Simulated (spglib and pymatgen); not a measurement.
## Zr3ZnN in Cmcm

Space group Cmcm (No. 63); a = 3.354 Å, b = 11.485 Å, c = 8.889 Å, α = β = γ = 90.00°

```json
[
 {"atom": "Zr", "site": "8f", "symmetry": "m..", "x": "0.0000", "y": "0.6264", "z": "0.0491"},
 {"atom": "Zr", "site": "4c", "symmetry": "m2m", "x": "0.0000", "y": "0.0502", "z": "0.7500"},
 {"atom": "Zn", "site": "4c", "symmetry": "m2m", "x": "0.0000", "y": "0.2553", "z": "0.2500"},
 {"atom": "N", "site": "4a", "symmetry": "2/m..", "x": "0.0000", "y": "0.0000", "z": "0.0000"}
]
```

How many optical modes are there at Γ, of which symmetry, and which show in IR and Raman spectra?

Point group mmm, 10 atoms in the primitive cell, 30 modes. Γ = 4Ag + 3B1g + B2g + 4B3g + 2Au + 6B1u + 6B2u + 4B3u. Acoustic: B1u + B2u + B3u. IR active: 5B1u + 5B2u + 3B3u. Raman active: 4Ag + 3B1g + B2g + 4B3g. Silent: 2Au. (Labels as in phonopy's character tables, standard setting.)

The structure is the DFT-relaxed one (GGA, GGA+U or r2SCAN) of Materials Project entry mp-1014226. Analysis: spglib and pymatgen, 0.01 Å.
